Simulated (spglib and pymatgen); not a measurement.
## La7Os4C9: a form to analyse

```
La7Os4C9
1.0
    6.00614    -2.71870     0.00000
    6.00614     2.71870     0.00000
   -4.26214     0.00000    11.19392
La Os C
7 4 9
Direct
  0.62660   0.62660   0.84380
  0.37340   0.37340   0.15620
  0.85370   0.85370   0.67810
  0.14630   0.14630   0.32190
  0.86150   0.86150   0.38230
  0.13850   0.13850   0.61770
  0.00000   0.00000   0.00000
  0.64200   0.64200   0.14110
  0.35800   0.35800   0.85890
  0.43410   0.43410   0.57200
  0.56590   0.56590   0.42800
  0.61440   0.61440   0.29010
  0.38560   0.38560   0.70990
  0.07930   0.07930   0.82030
  0.92070   0.92070   0.17970
  0.60700   0.60700   0.61180
  0.39300   0.39300   0.38820
  0.80310   0.80310   0.14480
  0.19690   0.19690   0.85520
  0.50000   0.50000   0.00000
```

Problem. Compute the reciprocal basis b1, b2, b3 (a_i·b_j = 2π δ_ij).

Solution. rows in 1/Å:
```
 0.5231  -1.1555   0.1992
 0.5231   1.1555   0.1992
 0.0000   0.0000   0.5613
```

Zone volume 0.6785 Å⁻³.

Problem. Reduce the Γ-centred 9×9×4 Monkhorst–Pack mesh by symmetry and time reversal: how many points are left?

Solution. 95 of 324.

Coordinates from mp-570292 of the Materials Project (computed, not measured). By spglib and pymatgen, symprec 0.01 Å.
